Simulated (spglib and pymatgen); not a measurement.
## Cu: a form to analyse

```
Cu
1.0
    2.53076     0.00000     0.00000
   -1.26538     2.19170     0.00000
    0.00000     0.00000     8.26182
Cu
4
Cartesian
  0.00000   0.00000   0.00000
  0.00000   0.00000   4.13091
  0.00000   1.46113   2.06546
  1.26538   0.73057   6.19637
```

Problem. Compute the reciprocal basis b1, b2, b3 (a_i·b_j = 2π δ_ij).

Solution. rows in 1/Å:
```
2.4827  1.4334  0.0000
0.0000  2.8668  0.0000
0.0000  0.0000  0.7605
```

Zone volume 5.413 Å⁻³.

Problem. How many irreducible k-points remain of a Γ-centred 10×10×3 mesh, with time reversal?

Solution. 28 of 300.

Problem. Which high-symmetry points and path would a band plot use?

Solution. Several could match; the one computed here: the path of Hinuma et al. (seekpath, lattice type hP2): Γ–M, M–K, K–Γ, Γ–A, A–L, L–H, H–A, L–M, H–K.

```tsv
point	k1	k2	k3
Γ	0.0000	0.0000	0.0000
M	0.5000	0.0000	0.0000
K	0.3333	0.3333	0.0000
A	0.0000	0.0000	0.5000
L	0.5000	0.0000	0.5000
H	0.3333	0.3333	0.5000
```

Coordinates from mp-989695 of the Materials Project (computed, not measured). (spglib and pymatgen; tolerance 0.01 Å.)
